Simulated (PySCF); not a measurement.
AlF (SMILES [F][Al]), singlet, geometry from GFN2-xTB (such geometries of metal compounds can be far from the true shape). Base run: CCSD/6-311G** in PySCF.

The PySCF input:
```python
from pyscf import gto, scf, cc

mol = gto.M(
    atom='''
Al   -0.000000   -0.000000   -0.676595
F     0.000000    0.000000    0.977304
''',
    basis='6-311g**',
    charge=0,
    spin=0,
    verbose=4,
)

mf = scf.RHF(mol)
mf.kernel()

mycc = cc.CCSD(mf)
mycc.kernel()
print('E(CCSD) = %.10f' % mycc.e_tot)
```

Variants of this job, named by their change:

```
change                                ΔE vs base (mEh)  MP2 correlation (Eh)  CC correlation without the perturbative part (Eh)  basis functions
------------------------------------  ----------------  --------------------  -------------------------------------------------  ---------------
base                                             0.000              -0.39764                                           -0.40775               44
method = ccsd(t)                                -6.969              -0.39764                                           -0.40775               44
cart = on                                       -8.996              -0.40700                                           -0.41646               46
cc.diis_space = 3                                0.000              -0.39764                                           -0.40775               44
density fitting = JK and correlation             0.728              -0.39688                                           -0.40704               44
method = cisd                                   27.976                     -                                                  -               44
cc.level_shift = 0.2                             0.000              -0.39764                                           -0.40775               44
cc.diis_space = 10                               0.000              -0.39764                                           -0.40775               44
frozen = 7                                       203.8              -0.19362                                           -0.20391               44
method = mp2                                    10.105              -0.39764                                                  -               44
```
